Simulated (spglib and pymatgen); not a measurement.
Simulated powder pattern, Cu Kα, λ = 1.54184 Å (kinematic, ideal powder, no thermal factors, no anomalous dispersion; the 14 strongest lines at most, above 1 %, up to 2θ = 90°):

```tsv
2θ (°)	I/Imax (%)
22.59	8.5
32.16	23
37.75	27
40.89	100
44.44	4.5
46.12	3.1
50.41	16
51.94	12
65.97	9.9
70.29	21
71.96	8.6
72.80	22
80.64	3.5
84.24	13
```

Question: To which candidate does the pattern belong?
A) BW, Cmcm (No. 63), a = 3.1618 Å, b = 8.4822 Å, c = 3.0951 Å, α = β = γ = 90.00°
B) BW, I4₁/amd, origin choice 1 (No. 141), a = b = 3.1311 Å, c = 16.9213 Å, α = β = γ = 90.00°
C) WSe2, P6₃/mmc (No. 194), a = b = 3.3199 Å, c = 13.7372 Å, α = β = 90.00°, γ = 120.00°
D) BW2, I4/mcm (No. 140), a = b = 5.5672 Å, c = 4.7659 Å, α = β = γ = 90.00°

Answer: D, BW2, I4/mcm (No. 140), a = b = 5.5672 Å, c = 4.7659 Å, α = β = γ = 90.00°

Other candidates: BW, DFT-relaxed, Materials Project mp-1008487; BW, DFT-relaxed, Materials Project mp-7832; WSe2, DFT-relaxed, Materials Project mp-1821.

The structure is the DFT-relaxed one (GGA, GGA+U or r2SCAN) of Materials Project entry mp-1113. (spglib and pymatgen; tolerance 0.01 Å.)
